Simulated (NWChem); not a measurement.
System: C$_{2}$H$_{7}$NOSi; SMILES O[SiH]1CNC1

```xyz
12

O      0.0723    -1.8734    -0.6307
Si    -0.0470    -0.6003     0.4631
C      1.1821     0.8061     0.1094
N      0.0566     1.5083    -0.5411
C     -1.1633     0.8817     0.0053
H     -0.3884    -2.6880    -0.3683
H     -0.1708    -1.1677     1.8584
H      1.5694     1.2754     1.0506
H      2.0482     0.6174    -0.5616
H      0.0881     2.5340    -0.4974
H     -1.9826     0.7646    -0.7374
H     -1.5932     1.3709     0.9183
```
Atoms are numbered in this order, from 1.

Computed with NWChem. Structure relaxed at the PBE-D3(BJ)/def2-SVP level. No frequency run checked for a minimum. Level PBE/def2-SVP: energy and gradient on several grids; changes count from the extra-fine grid, which is no exact limit either.

```json
[
 {"grid": "xcoarse", "size of the energy change (μHa)": "2000", "largest change of a gradient component (μHa/bohr)": "3000", "time, medium = 1 (rough)": "about 1"},
 {"grid": "coarse", "size of the energy change (μHa)": "< 10", "largest change of a gradient component (μHa/bohr)": "200", "time, medium = 1 (rough)": "about 1"},
 {"grid": "medium", "size of the energy change (μHa)": "< 10", "largest change of a gradient component (μHa/bohr)": "100", "time, medium = 1 (rough)": "about 1"},
 {"grid": "fine", "size of the energy change (μHa)": "< 10", "largest change of a gradient component (μHa/bohr)": "< 30", "time, medium = 1 (rough)": "about 1"},
 {"grid": "xfine", "size of the energy change (μHa)": "< 10", "largest change of a gradient component (μHa/bohr)": "< 30", "time, medium = 1 (rough)": "2"}
]
```
